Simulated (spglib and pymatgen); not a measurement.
Nd₂Ga₃Cu in P3m1

Space group P3m1 (No. 156); a = 4.398 Å, b = 4.398 Å, c = 7.695 Å, α = 90.00°, β = 90.00°, γ = 120.00°

```tsv
atom	site	symmetry	x	y	z
Nd	1b	3m.	0.3333	0.6667	0.7321
Nd	1b	3m.	0.3333	0.6667	0.2631
Ga	1c	3m.	0.6667	0.3333	0.4829
Ga	1c	3m.	0.6667	0.3333	0.0384
Ga	1a	3m.	0.0000	0.0000	0.9610
Cu	1a	3m.	0.0000	0.0000	0.5225
```

Q: How many optical modes are there at Γ, of which symmetry, and which show in IR and Raman spectra?

A: Point group 3m, 6 atoms in the primitive cell, 18 modes. Γ = 6A1 + 6E. Acoustic: A1 + E. IR active: 5A1 + 5E. Raman active: 5A1 + 5E. Silent: none. (Labels as in phonopy's character tables, standard setting.)

Structure: Materials Project mp-1220384, relaxed with DFT. (spglib and pymatgen; tolerance 0.01 Å.)
